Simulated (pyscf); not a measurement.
Single points on ωB97X-D3(BJ)/def2-SVP structures (PySCF, gas phase).

SMILES: [CH3][Sn]([CH3])([CH3])[OH]
```xyz
15

C     -0.5656    -1.7001     1.2275
Sn    -0.8374    -0.2607    -0.3206
C     -0.0097     1.6496     0.1843
C     -0.1162    -0.9498    -2.2168
O     -2.8269    -0.0930    -0.4127
H     -1.0814    -1.3656     2.1394
H      0.5030    -1.8350     1.4529
H     -0.9880    -2.6670     0.9177
H     -0.5121     2.0533     1.0757
H      1.0648     1.5482     0.4025
H     -0.1303     2.3629    -0.6447
H     -0.2480    -0.1809    -2.9928
H      0.9558    -1.1908    -2.1455
H     -0.6598    -1.8569    -2.5196
H     -3.1314     0.4990    -1.1093
```
Charge 0, spin multiplicity 1.

What is the homolytic dissociation enthalpy (298 K, ωB97M-D3(BJ)/def2-TZVP) of the O–Sn bond of H₃C–Sn(CH₃)(CH₃)–OH, to H₃C–Sn•(CH₃)–CH₃ + OH•?

O–Sn to H₃C–Sn•(CH₃)–CH₃ + OH•: 93.9 kcal/mol. The 7 functionals that were run give +91.2 (B3LYP-D3(BJ)) to +96.6 kcal/mol (ωB97X-D3(BJ)). Other isomers of H₃C–Sn•(CH₃)–CH₃ were not searched in full and may lie lower. Left out: the spin-orbit lowering of OH. Elements past Kr carry the def2 core potentials, without spin-orbit coupling.
